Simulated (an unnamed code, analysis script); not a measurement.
# From E(q) to J by hand: a free-standing triangular V monolayer, spacing 2.841 Å

Solve by hand for the leading couplings of a free-standing triangular V monolayer, spacing 2.841 Å from a few spiral energies, and test them on the rest.

Method: PBEsol, PAW set soft_1, in the unnamed code.

### 1. The starting structure

The cell holds 1 atom: 1 V. Cell: a = 2.841 Å, b = 2.841 Å, c = 14.000 Å, α = 90.0°, β = 90.0°, γ = 120.0°. An idealised lattice of chosen spacing, in vacuum. Vacuum lies along c.

### 2. One of the runs

input.yaml reads:

```yaml
crystal:
  lattice:
    - [2.841, 0.0, 0.0]
    - [-1.4205, 2.460378, 0.0]
    - [0.0, 0.0, 14.0]
  atoms:
    - { symbol: V, position: [0.0, 0.0, 0.5], spin: 2.48, spin_axis: [1.0, 0.0, 0.0] }
kpoints:
  mp_grid: { grid: [24, 24, 1] }
hamiltonian:
  xc: pbesol
  pseudopotentials: { kind: paw, paw: { folder: soft_1 }, xc_functional: pbe }
scf:
  occupations: { method: fermi_dirac, width: 0.05 }
  max_iter: 120
  convergence: { dr2_threshold: 1.0e-08 }
  lower_state_search: "off"
basis:
  ecutwfc: 420.0
magnetization:
  noncollinear: true
  spin_spiral: { q: [0.5, 0.0, 0.0] }
checkpoint:
  read: start
```

Run with:

```console
dft run input.yaml --threads 1 --pin off --max-ram 2048MiB --backend cpu --events-out ev --progress --plain --runs-dir out
```

Numbers of over 12 decimals in the logs are rounded to 6 here.

What it wrote:

```text
Warning: checkpoint.read: spin treatment differs: saved collinear, current noncollinear; the saved charge density seeds this run and the saved magnetisation is carried along the axis that this deck's starting moments share; the saved density holds an absolute magnetisation of 3.2e0 μB; saved orbitals and DFT+U occupations are not carried; the saved PAW projector densities are carried along that axis
[...]
E_nonlocal   = 86.932199
  E_hartree    = 2399.746131
  E_xc         = -110.327849
  E_vxc        = -139.896956  (∫ρ·V_xc dr)
  E_paw        = -1100.774862  (= ΣΔE_a)
  E_vpaw       = -214.006109  (= ΣTr[D̂ρ^β])
  E_aug_tail   = 0.000992  (compensation charges beyond the density's cutoff)
  E_ewald      = 747.503024
  E_core_change = 0.149679  (= ΣΔE_core)
  E_smearing   = -0.019088  (= −TS)
  E_closure    = 0.000000  (closes the sum)
  Σ components = -2882.508230   (vs F -2882.508230, Δ=0.00e0)
[key lines of the parts left out:]
SCF converged after 10 iterations
Magnetization: |M| = 2.3921 μB,  M = (+2.3921, -0.0000, +0.0000) μB
Free energy (F): -2882.508230 eV
Fermi energy:    -1.310558 eV
```

The job ended after 34 s (1 thread of Intel Xeon 6975P-C (Granite Rapids), shared host; peak memory 0.95 GiB).

### 3. The energies

All runs are this input with another q; energies count from q = 0, for the one V atom of the cell, with the moments at 90° to the axis. The moment in the atom's sphere stays within 9 % of 2.46 μB.

| q (reciprocal lattice) | E(q) − E(0) (meV) |
| --- | --- |
| (0.167, 0, 0) | 38.18 |
| (0.25, 0, 0) | 64.41 |
| (0.333, 0, 0) | ? |
| (0.5, 0, 0) | -101.17 |
| (0.417, 0.167, 0) | -124.97 |
| (0.333, 0.333, 0) | -131.53 |
| (0.25, 0.25, 0) | -88.57 |
| (0.167, 0.167, 0) | 38.32 |
| (0.083, 0.083, 0) | 29.05 |

Wanted: the energy at q = (0.333, 0, 0).

### 4. The model

With E = −Σ J_ij e_i·e_j over ordered pairs of unit vectors, a spiral of cone angle θ has e_i·e_j = cos²θ + sin²θ cos(2π q·n) for atoms a lattice vector n apart. So E(q) − E(0) = sin²θ Σ_shells J_s c_s(q), with c_s(q) = Σ_n [1 − cos(2π q·n)] over the vectors of shell s; here sin²θ = 1.

The nearest 3 shells of V: 6 atoms at 2.84 Å, 6 atoms at 4.92 Å and 6 atoms at 5.68 Å.

| q | c_1 | c_2 | c_3 |
| --- | --- | --- | --- |
| (0.167, 0, 0) | 2 | 5 | 6 |
| (0.25, 0, 0) | 4 | 8 | 8 |
| (0.333, 0, 0) | 6 | 9 | 6 |
| (0.5, 0, 0) | 8 | 8 | 0 |
| (0.417, 0.167, 0) | 8.464 | 4 | 5 |
| (0.333, 0.333, 0) | 9 | 0 | 9 |
| (0.25, 0.25, 0) | 8 | 4 | 8 |
| (0.167, 0.167, 0) | 5 | 8 | 9 |
| (0.083, 0.083, 0) | 1.536 | 4 | 5 |

### 5. Solving for the couplings

3 wavevectors fix 3 couplings:

- 8 J_1 + 8 J_2 + 0 J_3 = -101.17 meV, at q = (0.5, 0, 0)
- 9 J_1 + 0 J_2 + 9 J_3 = -131.53 meV, at q = (0.333, 0.333, 0)
- 5 J_1 + 8 J_2 + 9 J_3 = 38.32 meV, at q = (0.167, 0.167, 0)

The solution is J_1 = -22.6 meV, J_2 = 9.94 meV and J_3 = 7.97 meV. The other points test it:

| q | from the model (meV) | computed (meV) |
| --- | --- | --- |
| (0.167, 0, 0) | 52.35 | 38.18 |
| (0.25, 0, 0) | 52.93 | 64.41 |
| (0.417, 0.167, 0) | -111.55 | -124.97 |
| (0.25, 0.25, 0) | -77.16 | -88.57 |
| (0.083, 0.083, 0) | 44.92 | 29.05 |

At the withheld point, 6 × (-22.6) + 9 × (9.94) + 6 × (7.97) = 1.76 meV.

### 6. An ordering temperature

In mean field, classical unit spins order at k_BT = (2/3) J(q*), where J(q) = J(0) − Σ J_s c_s(q) and q* makes it largest. Here J(0) = 6 × (-22.6) + 6 × (9.94) + 6 × (7.97) = -28.1 meV. On a grid of twelfths the sum Σ J_s c_s is lowest, -132 meV, at q* = (0.333, 0.333, 0) (or a point equivalent to it), so J(q*) = 103.5 meV. T = 2 × 103.5 / (3 × 0.08617) = 801 K.

### 7. What came out

```json
{
  "predicted at the withheld point": "1.76 meV",
  "computed there": "19.0 meV",
  "J_1": "-22.6 meV",
  "J_2": "9.94 meV",
  "J_3": "7.97 meV",
  "mean-field temperature by hand": "801 K"
}
```

**Reading.** The model predicts 1.76 meV at the withheld point, and the run gave 19.0 meV, a miss of 8.8 % of the energy range, so the prediction fails. The points that fix the couplings were chosen among well-conditioned sets, weighing the miss at the visible test points against simple coefficients; there 3 shells miss by up to 16 meV, 8.1 % of the range. That is too much: this solution does not describe the spirals, and its couplings and temperature are no more than a scale. A least-squares fit of 5 shells to the points with a result, r.m.s. miss 2.6 meV, gives J_1 = -22.2, J_2 = 12.4 and J_3 = 7.94 meV and 795 K. In a sheet or chain isotropic couplings give no order above 0 K, so this temperature is only a scale. No spin–orbit coupling is included. Energies are free energies at a smearing of 0.05 eV, and with partly filled levels differences shift, at times strongly, as the smearing goes to zero. The cell was taken as built, with atoms unrelaxed. In doubt: the program's search for lower states was switched off, so a lower magnetic state than those reached may exist.

[Logs and program files are shortened in this print: banners, set-up blocks, solver, clock and traceback lines can be left out without a mark of their own.]

[Logs are printed without paths, hosts, clocks, repeated set-up lines and the standing remarks that a program may print on its own settings, such as how far it seeks lower states.]

[Hosts, paths, dates, database ids (printed as entryN), source tags and the programs' standing remarks are cut or masked in the printed files.]
